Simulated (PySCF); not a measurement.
Gas-phase reaction: 2 SnH₂Cl₂ + 2 ClO + O₂ → 2 SnCl₃ + 2 H₂O₂

Energies from PySCF, thermal terms from the rigid-rotor harmonic-oscillator model, ideal gas at 1 bar. S°(298 K) at PBE0/def2-TZVP differs from the NASA 1993 table for H₂O₂ (-8 J/mol/K); whether the harmonic model or the table's entry is off was not settled. † marks an energy on the PBE0/def2-TZVP geometry and frequencies; other levels use their own. Open shells (unrestricted): ClO (multiplicity 2, electronic degeneracy 4), O₂ (multiplicity 3), SnCl₃ (multiplicity 2); the rest are closed-shell singlets. Spin-orbit splitting is ignored; it lowers the true energy and changes the entropy of ClO. Sn: scalar-relativistic def2 core potential, no spin-orbit coupling. No R ln 2 is added for the mirror-image form of H₂O₂. SnH₂Cl₂, SnCl₃: computed as isolated molecules; such fragments, hydroxides, amides, oligomers or adducts are transient or little studied in the gas. The harmonic model lacks anharmonicity and excited electronic states, which grow with temperature; levels with a mode under 35 cm⁻¹ are left out. Internal rotation in H₂O₂ is treated as a harmonic vibration of one conformer, which makes the entropy rough. Soft modes under 120 cm⁻¹ make the harmonic entropy rough for SnH₂Cl₂, SnCl₃.

ΔH° and ΔS° at 298 K: BLYP/def2-TZVP† -587 kJ, -131 J/K; M06-2X/def2-TZVP† -681 kJ, -131 J/K; PBE/def2-SVP -631 kJ, -124 J/K; PBE/def2-TZVP† -598 kJ, -131 J/K; r2SCAN/def2-TZVP† -592 kJ, -131 J/K; LDA/def2-TZVP† -667 kJ, -131 J/K.

**Question.** With the heat capacities included, give log10 K (1 bar) at 600, 800, 1200, 1600, 2000 K from BLYP/def2-TZVP†, M06-2X/def2-TZVP†, PBE/def2-SVP, PBE/def2-TZVP†, r2SCAN/def2-TZVP†, LDA/def2-TZVP†.

**Answer.** 
```json
[
 {"T (K)": "600", "BLYP/def2-TZVP†": "44.2", "M06-2X/def2-TZVP†": "52.4", "PBE/def2-SVP": "48.4", "PBE/def2-TZVP†": "45.2", "r2SCAN/def2-TZVP†": "44.6", "LDA/def2-TZVP†": "51.2"},
 {"T (K)": "800", "BLYP/def2-TZVP†": "31.4", "M06-2X/def2-TZVP†": "37.5", "PBE/def2-SVP": "34.6", "PBE/def2-TZVP†": "32.1", "r2SCAN/def2-TZVP†": "31.7", "LDA/def2-TZVP†": "36.6"},
 {"T (K)": "1200", "BLYP/def2-TZVP†": "18.5", "M06-2X/def2-TZVP†": "22.5", "PBE/def2-SVP": "20.8", "PBE/def2-TZVP†": "19.0", "r2SCAN/def2-TZVP†": "18.7", "LDA/def2-TZVP†": "22.0"},
 {"T (K)": "1600", "BLYP/def2-TZVP†": "12.0", "M06-2X/def2-TZVP†": "15.0", "PBE/def2-SVP": "13.8", "PBE/def2-TZVP†": "12.3", "r2SCAN/def2-TZVP†": "12.1", "LDA/def2-TZVP†": "14.6"},
 {"T (K)": "2000", "BLYP/def2-TZVP†": "8.0", "M06-2X/def2-TZVP†": "10.5", "PBE/def2-SVP": "9.6", "PBE/def2-TZVP†": "8.3", "r2SCAN/def2-TZVP†": "8.2", "LDA/def2-TZVP†": "10.1"}
]
```
